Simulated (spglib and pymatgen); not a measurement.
## Hf2Co3Si4: one structure

Given:

```yaml
crystal:
  lattice:
    - [6.67954, 0.00000, 0.00000]
    - [0.00000, 5.15395, 0.00000]
    - [0.00000, 0.00000, 13.57038]
  atoms:
    - { symbol: Hf, position: [0.39847, 0.77008, 0.64561] }
    - { symbol: Hf, position: [0.60153, 0.22992, 0.35439] }
    - { symbol: Hf, position: [0.10153, 0.72992, 0.14561] }
    - { symbol: Hf, position: [0.89847, 0.27008, 0.85439] }
    - { symbol: Hf, position: [0.89847, 0.72992, 0.35439] }
    - { symbol: Hf, position: [0.10153, 0.27008, 0.64561] }
    - { symbol: Hf, position: [0.60153, 0.77008, 0.85439] }
    - { symbol: Hf, position: [0.39847, 0.22992, 0.14561] }
    - { symbol: Co, position: [0.27734, 0.00645, 0.48207] }
    - { symbol: Co, position: [0.72266, 0.99355, 0.51793] }
    - { symbol: Co, position: [0.22266, 0.49355, 0.98207] }
    - { symbol: Co, position: [0.77734, 0.50645, 0.01793] }
    - { symbol: Co, position: [0.77734, 0.49355, 0.51793] }
    - { symbol: Co, position: [0.22266, 0.50645, 0.48207] }
    - { symbol: Co, position: [0.72266, 0.00645, 0.01793] }
    - { symbol: Co, position: [0.27734, 0.99355, 0.98207] }
    - { symbol: Co, position: [0.00000, 0.22385, 0.25000] }
    - { symbol: Co, position: [0.00000, 0.77615, 0.75000] }
    - { symbol: Co, position: [0.50000, 0.27615, 0.75000] }
    - { symbol: Co, position: [0.50000, 0.72385, 0.25000] }
    - { symbol: Si, position: [0.01770, 0.78462, 0.56858] }
    - { symbol: Si, position: [0.98230, 0.21538, 0.43142] }
    - { symbol: Si, position: [0.48230, 0.71538, 0.06858] }
    - { symbol: Si, position: [0.51770, 0.28462, 0.93142] }
    - { symbol: Si, position: [0.51770, 0.71538, 0.43142] }
    - { symbol: Si, position: [0.48230, 0.28462, 0.56858] }
    - { symbol: Si, position: [0.98230, 0.78462, 0.93142] }
    - { symbol: Si, position: [0.01770, 0.21538, 0.06858] }
    - { symbol: Si, position: [0.75361, 0.52080, 0.68664] }
    - { symbol: Si, position: [0.24639, 0.47920, 0.31336] }
    - { symbol: Si, position: [0.74639, 0.97920, 0.18664] }
    - { symbol: Si, position: [0.25361, 0.02080, 0.81336] }
    - { symbol: Si, position: [0.25361, 0.97920, 0.31336] }
    - { symbol: Si, position: [0.74639, 0.02080, 0.68664] }
    - { symbol: Si, position: [0.24639, 0.52080, 0.81336] }
    - { symbol: Si, position: [0.75361, 0.47920, 0.18664] }
```

**Question.** Find the space group, the conventional cell and the occupied Wyckoff positions.

**Answer.** Orthorhombic, point group mmm, Pearson symbol oP36; the primitive cell holds 36 atoms. Sites, in one of the equivalent choices of origin:

Space group Pbcn (No. 60); a = 6.6795 Å, b = 5.1540 Å, c = 13.5704 Å, α = β = γ = 90.00°

```csv
atom,site,symmetry,x,y,z
Hf,8d,1,0.3985,0.2299,0.1456
Co,8d,1,0.7227,0.0065,0.0179
Co,4c,.2.,0.0000,0.2239,0.2500
Si,8d,1,0.0177,0.2154,0.0686
Si,8d,1,0.2464,0.4792,0.3134
```

Structure: Materials Project mp-607990, relaxed with DFT. Worked out with spglib and pymatgen to 0.01 Å.
